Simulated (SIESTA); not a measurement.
Short convergence ladders for PtSe2 (P3m1, 3 atoms in the cell)

```
CELL_PARAMETERS angstrom
      1.85940    -3.22058     0.00000
      1.85940     3.22058     0.00000
      0.00000     0.00000     5.06476
ATOMIC_POSITIONS crystal
  Pt 0.00000 0.00000 0.00987
  Se 0.33333 0.66667 0.25500
  Se 0.66667 0.33333 0.74500
```

Base method: GGA PBE, numerical atomic orbitals DZP, PseudoDojo PBE standard norm-conserving potentials (rewritten from UPF to PSML) (SIESTA).

Base settings: XC.functional = GGA; XC.authors = PBE; potentials = PseudoDojo PBE standard; PAO.BasisSize = DZP; PAO.EnergyShift = 0.01 Ry; MeshCutoff = 300 Ry; kgrid.MonkhorstPack = 4 4 2; OccupationFunction = FD; ElectronicTemperature = 116.05 K; MaxSCFIterations = 150.

Core times come from one kind of shared machine, to one figure; runs under 30 s give none.

**The k-point mesh at a smearing width of 0.05 eV**

In this ladder: ElectronicTemperature = 580.23 K.

The second cell is the first with its lattice scaled by 0.98.

```csv
kgrid.MonkhorstPack,free energy less the last step's (meV/atom),energy of the compressed cell less the first (meV/atom),pressure (GPa),largest difference of a force vector from the last step's (eV/Å),core time / last (rough)
4 4 3,-18.48,117.89,10.56,0.104,–
5 5 4,-1.72,120.02,10.84,0.066,–
6 6 4,-1.17,120.50,10.90,0.048,–
8 8 5,-0.28,120.48,10.89,0.042,–
9 9 6,0.10,120.63,10.91,0.002,–
11 11 7,-0.23,120.62,10.91,0.002,0.2
14 14 9,-0.04,120.58,10.91,0.002,0.2
16 16 11,0.05,120.62,10.91,0.002,0.3
24 24 16,0.00,120.60,10.91,0.000,1
```

Coarsest kgrid.MonkhorstPack that holds the free energy within 2 meV/atom of the last step, with all finer ones: 5 5 4; the step before is off by 18 meV/atom.

Coarsest kgrid.MonkhorstPack that holds the energy of the compressed cell less the first within 1 meV/atom of the last step, with all finer ones: 5 5 4; the step before is off by 2.7 meV/atom.

Coarsest kgrid.MonkhorstPack that holds the forces within 0.005 eV/Å of the last step, with all finer ones: 9 9 6; the step before is off by 0.042 eV/Å.

The energy difference between the two cells stays within 1 meV/atom of the last step's from 5 5 4 on, the total only from 8 8 5 on: much of the error is common to both cells and cancels.

**The width of Fermi-Dirac smearing**

In this ladder: kgrid.MonkhorstPack = 7 7 4.

Narrow widths need finer meshes than wide ones, so the last steps can hold mesh noise.

| ElectronicTemperature | free energy less the last step's (meV/atom) |
|---|---|
| 11604.5 K | -735.47 |
| 5802.26 K | -141.98 |
| 3481.36 K | -41.45 |
| 2320.9 K | -16.60 |
| 1160.45 K | -3.36 |
| 580.23 K | 0.00 |

Widest ElectronicTemperature that holds the free energy within 5 meV/atom: not settled: the last two steps still differ by 3.4 meV/atom, over half the tolerance, so the ladder does not show it.

On the base run: the starting cell has typed, rounded lattice constants, without a prior relaxation at this level. Its lattice was rescaled by up to half a per cent. One atom was moved a little off its site on purpose. Spin polarisation is off. Values carry the incompleteness of an atom-centred basis. In the base run, with a pressure of about 11 GPa the cell is away from its equilibrium volume at this level. In the base run, forces exceed 1 eV/Å. Without a gap this mesh is coarse (it stands for a supercell whose shortest vector is 10 Å).
